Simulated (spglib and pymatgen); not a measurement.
# Fe2Ag(MoO4)3: a form to analyse

Space group P-1 (No. 2); a = 7.0239 Å, b = 7.0630 Å, c = 11.3033 Å, α = 83.55°, β = 80.85°, γ = 81.76°

| atom | site | symmetry | x | y | z |
|---|---|---|---|---|---|
| Fe | 2i | 1 | 0.1740 | 0.8173 | 0.5069 |
| Fe | 2i | 1 | 0.2243 | 0.2305 | 0.8891 |
| Ag | 2i | 1 | 0.4054 | 0.1526 | 0.2050 |
| Mo | 2i | 1 | 0.2921 | 0.2803 | 0.5490 |
| Mo | 2i | 1 | 0.8974 | 0.2388 | 0.1470 |
| Mo | 2i | 1 | 0.2833 | 0.7128 | 0.1876 |
| O | 2i | 1 | 0.4970 | 0.7836 | 0.0877 |
| O | 2i | 1 | 0.2107 | 0.5202 | 0.5015 |
| O | 2i | 1 | 0.5320 | 0.2102 | 0.4750 |
| O | 2i | 1 | 0.2468 | 0.8547 | 0.3135 |
| O | 2i | 1 | 0.0646 | 0.7528 | 0.1144 |
| O | 2i | 1 | 0.1478 | 0.1847 | 0.0728 |
| O | 2i | 1 | 0.7390 | 0.0631 | 0.1266 |
| O | 2i | 1 | 0.2904 | 0.2611 | 0.7102 |
| O | 2i | 1 | 0.1265 | 0.1272 | 0.5102 |
| O | 2i | 1 | 0.3271 | 0.4678 | 0.2379 |
| O | 2i | 1 | 0.7989 | 0.4806 | 0.1029 |
| O | 2i | 1 | 0.9087 | 0.2225 | 0.3019 |

Task: List the spots of the zero-order Laue zone for the beam along [211].

Result: one of each Friedel pair, out to 0.68 1/Å (kinematic intensities, thin crystal, no double diffraction; above 0.5 % of the strongest):

| hkl | g (1/Å) | d (Å) | I (%) |
|---|---|---|---|
| 0 1 -1 | 0.176 | 5.670 | 2.5 |
| 1 -1 -1 | 0.238 | 4.201 | 57 |
| 1 0 -2 | 0.247 | 4.044 | 34 |
| 1 -2 0 | 0.338 | 2.957 | 3.6 |
| 0 2 -2 | 0.353 | 2.835 | 13 |
| 1 1 -3 | 0.358 | 2.797 | 2.8 |
| 2 -1 -3 | 0.452 | 2.211 | 17 |
| 2 -2 -2 | 0.476 | 2.101 | 100 |
| 2 0 -4 | 0.495 | 2.022 | 20 |
| 1 2 -4 | 0.507 | 1.974 | 69 |
| 0 3 -3 | 0.529 | 1.890 | 42 |
| 2 -3 -1 | 0.558 | 1.793 | 58 |
| 2 1 -5 | 0.589 | 1.698 | 2.3 |
| 1 -4 2 | 0.645 | 1.550 | 6.5 |
| 1 3 -5 | 0.669 | 1.494 | 8.1 |
| 3 -2 -4 | 0.679 | 1.473 | 2.8 |

Structure: Materials Project mp-560130, relaxed with DFT. Analysis: spglib and pymatgen, 0.01 Å.
